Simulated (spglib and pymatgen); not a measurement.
Simulated powder pattern, Co Kα, λ = 1.79026 Å (kinematic, ideal powder, no thermal factors, no anomalous dispersion; the 14 strongest lines at most, above 1 %, up to 2θ = 90°):

```tsv
2θ (°)	I/Imax (%)
16.34	95
18.80	37
22.23	36
27.51	100
31.28	63
34.53	37
35.87	93
37.08	97
41.12	59
42.59	35
42.63	46
43.90	28
50.47	29
67.12	27
```

Q: To which candidate does the pattern belong?
A. Zn2PHO5, P-1 (No. 2), a = 5.6113 Å, b = 5.7576 Å, c = 6.5862 Å, α = 77.93°, β = 77.67°, γ = 87.34°
B. ZnH2SO5, C2/c (No. 15), a = 6.9024 Å, b = 7.7771 Å, c = 7.6221 Å, α = γ = 90.00°, β = 115.34°
C. KZn2(PO4)2, P-1 (No. 2), a = 5.2515 Å, b = 9.0190 Å, c = 9.5979 Å, α = 97.33°, β = 101.57°, γ = 106.84°
D. KZnPO4, Pna2₁ (No. 33), a = 8.5215 Å, b = 8.9596 Å, c = 5.2706 Å, α = β = γ = 90.00°

A: A, Zn2PHO5, P-1 (No. 2), a = 5.6113 Å, b = 5.7576 Å, c = 6.5862 Å, α = 77.93°, β = 77.67°, γ = 87.34°

Other candidates: KZn2(PO4)2, DFT-relaxed, Materials Project mp-1194488; KZnPO4, DFT-relaxed, Materials Project mp-18591; ZnH2SO5, DFT-relaxed, Materials Project mp-643066.

The structure is the DFT-relaxed one (GGA, GGA+U or r2SCAN) of Materials Project entry mp-722516. Worked out with spglib and pymatgen to 0.01 Å.
